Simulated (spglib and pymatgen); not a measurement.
```yaml
crystal:
  lattice:
    - [0.00000, 5.85398, 5.85398]
    - [5.85398, 0.00000, 5.85398]
    - [5.85398, 5.85398, 0.00000]
  atoms:
    - { symbol: Nb, position: [0.93349, 0.56651, 0.56651] }
    - { symbol: Nb, position: [0.31651, 0.68349, 0.31651] }
    - { symbol: Nb, position: [0.56651, 0.93349, 0.93349] }
    - { symbol: Nb, position: [0.68349, 0.31651, 0.68349] }
    - { symbol: Nb, position: [0.56651, 0.93349, 0.56651] }
    - { symbol: Nb, position: [0.31651, 0.31651, 0.68349] }
    - { symbol: Nb, position: [0.93349, 0.56651, 0.93349] }
    - { symbol: Nb, position: [0.68349, 0.68349, 0.31651] }
    - { symbol: Nb, position: [0.56651, 0.56651, 0.93349] }
    - { symbol: Nb, position: [0.68349, 0.31651, 0.31651] }
    - { symbol: Nb, position: [0.93349, 0.93349, 0.56651] }
    - { symbol: Nb, position: [0.31651, 0.68349, 0.68349] }
    - { symbol: Nb, position: [0.12500, 0.12500, 0.12500] }
    - { symbol: Nb, position: [0.62500, 0.12500, 0.12500] }
    - { symbol: Nb, position: [0.12500, 0.12500, 0.62500] }
    - { symbol: Nb, position: [0.12500, 0.62500, 0.12500] }
    - { symbol: Ni, position: [0.32889, 0.32889, 0.32889] }
    - { symbol: Ni, position: [0.23667, 0.92111, 0.92111] }
    - { symbol: Ni, position: [0.32889, 0.32889, 0.01333] }
    - { symbol: Ni, position: [0.92111, 0.23667, 0.92111] }
    - { symbol: Ni, position: [0.01333, 0.32889, 0.32889] }
    - { symbol: Ni, position: [0.92111, 0.92111, 0.92111] }
    - { symbol: Ni, position: [0.32889, 0.01333, 0.32889] }
    - { symbol: Ni, position: [0.92111, 0.92111, 0.23667] }
    - { symbol: C, position: [0.62500, 0.12500, 0.62500] }
    - { symbol: C, position: [0.62500, 0.62500, 0.62500] }
    - { symbol: C, position: [0.12500, 0.62500, 0.62500] }
    - { symbol: C, position: [0.62500, 0.62500, 0.12500] }
```

Task: Convert this structure to an XYZ file.

Result: 
```xyz
28
Lattice="0.0000 5.8540 5.8540 5.8540 0.0000 5.8540 5.8540 5.8540 0.0000" Properties=species:S:1:pos:R:3 pbc="T T T"
Nb     6.6327     8.7810     8.7810
Nb     5.8540     3.7057     5.8540
Nb    10.9293     8.7810     8.7810
Nb     5.8540     8.0023     5.8540
Nb     8.7810     6.6327     8.7810
Nb     5.8540     5.8540     3.7057
Nb     8.7810    10.9293     8.7810
Nb     5.8540     5.8540     8.0023
Nb     8.7810     8.7810     6.6327
Nb     3.7057     5.8540     5.8540
Nb     8.7810     8.7810    10.9293
Nb     8.0023     5.8540     5.8540
Nb     1.4635     1.4635     1.4635
Nb     1.4635     4.3905     4.3905
Nb     4.3905     4.3905     1.4635
Nb     4.3905     1.4635     4.3905
Ni     3.8506     3.8506     3.8506
Ni    10.7843     6.7776     6.7776
Ni     2.0033     2.0033     3.8506
Ni     6.7776    10.7843     6.7776
Ni     3.8506     2.0033     2.0033
Ni    10.7843    10.7843    10.7843
Ni     2.0033     3.8506     2.0033
Ni     6.7776     6.7776    10.7843
C      4.3905     7.3175     4.3905
C      7.3175     7.3175     7.3175
C      7.3175     4.3905     4.3905
C      4.3905     4.3905     7.3175
```

The structure is the DFT-relaxed one (GGA, GGA+U or r2SCAN) of Materials Project entry mp-864841. By spglib and pymatgen, symprec 0.01 Å.
